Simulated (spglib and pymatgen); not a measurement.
Space group F-43m (No. 216); a = b = c = 6.0715 Å, α = β = γ = 90.00°

| atom | site | symmetry | x | y | z |
|---|---|---|---|---|---|
| Be | 16e | .3m | 0.1233 | 0.1233 | 0.1233 |
| Mn | 4d | -43m | 0.7500 | 0.7500 | 0.7500 |
| Al | 4b | -43m | 0.5000 | 0.5000 | 0.5000 |

The cell is strained by -2 % along [001]; perpendicular directions and fractional coordinates are kept.

**Question.** Which space group has the crystal after this change?

**Answer.** Tetragonal, point group -42m (order 8, from 24), Pearson symbol tI12. Geometry alone; nothing is said of energy. Sites in one of the equivalent settings:

Space group I-4m2 (No. 119); a = b = 4.2932 Å, c = 5.9501 Å, α = β = γ = 90.00°

```tsv
atom	site	symmetry	x	y	z
Be	8i	.m.	0.0000	0.2466	0.1233
Mn	2d	-4m2	0.5000	0.0000	0.2500
Al	2b	-4m2	0.0000	0.0000	0.5000
```

Structure: Materials Project mp-1221618, relaxed with DFT. By spglib and pymatgen, symprec 0.01 Å.
